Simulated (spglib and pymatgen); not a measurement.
```
Sm3AlCoS7
1.0
    9.73340     0.00000     0.00000
   -4.86670     8.42937     0.00000
    0.00000     0.00000     6.17256
Sm Al Co S
6 2 2 14
Direct
  0.22397   0.37430   0.77384
  0.84967   0.22397   0.27384
  0.62570   0.84967   0.77384
  0.77603   0.62570   0.27384
  0.15033   0.77603   0.77384
  0.37430   0.15033   0.27384
  0.33333   0.66667   0.34914
  0.66667   0.33333   0.84914
  0.00000   0.00000   0.93735
  0.00000   0.00000   0.43735
  0.12703   0.21645   0.18144
  0.91058   0.12703   0.68144
  0.78355   0.91058   0.18144
  0.87297   0.78355   0.68144
  0.08942   0.87297   0.18144
  0.21645   0.08942   0.68144
  0.09346   0.51951   0.49769
  0.57395   0.09346   0.99769
  0.48049   0.57395   0.49769
  0.90654   0.48049   0.99769
  0.42605   0.90654   0.49769
  0.51951   0.42605   0.99769
  0.33333   0.66667   0.98755
  0.66667   0.33333   0.48755
```

### Question
Reduce this cell to its standard setting and name the space group.

### Answer
Hexagonal, point group 6, Pearson symbol hP24; the primitive cell holds 24 atoms. Sites, in one of the equivalent choices of origin:

Space group P6₃ (No. 173); a = b = 9.7334 Å, c = 6.1726 Å, α = β = 90.00°, γ = 120.00°

```
atom  site  symmetry       x       y       z
----  ----  --------  ------  ------  ------
Sm      6c         1  0.3743  0.1503  0.2738
Al      2b       3..  0.3333  0.6667  0.3491
Co      2a       3..  0.0000  0.0000  0.4374
S       6c         1  0.1270  0.2164  0.1814
S       6c         1  0.0935  0.5195  0.4977
S       2b       3..  0.6667  0.3333  0.4876
```

The structure is the DFT-relaxed one (GGA, GGA+U or r2SCAN) of Materials Project entry mp-1191886. (spglib and pymatgen; tolerance 0.01 Å.)
